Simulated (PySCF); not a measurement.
Gas-phase reaction: SnCl3 + 3 H → SnH2Cl2 + HCl

Method: PySCF energies plus ideal-gas RRHO corrections (1 bar). † marks an energy on the PBE0/def2-TZVP geometry and frequencies. CCSD(T) freezes the core. Open shells (unrestricted): SnCl3 (multiplicity 2), H (multiplicity 2); the rest are closed-shell singlets. Sn: scalar-relativistic def2 core potential, no spin-orbit coupling. SnCl3, SnH2Cl2: computed as isolated molecules; such fragments, hydroxides, amides, oligomers or adducts are transient or little studied in the gas. CCSD(T) isn't extrapolated to the basis-set limit.

HF/def2-TZVP† gives ΔH°(298 K) = -491 kJ.

**Question.** What do PBE/def2-TZVP†, CCSD(T)/def2-SVP†, LDA/def2-TZVP† give?

**Answer.** PBE/def2-TZVP†: -607 kJ; CCSD(T)/def2-SVP†: -638 kJ; LDA/def2-TZVP†: -690 kJ. For scale, ΔH°(298 K) is -491 kJ at this level, -652 kJ at ωB97M-V/def2-TZVP†, and runs from -690 to -491 kJ over the 17 levels computed.
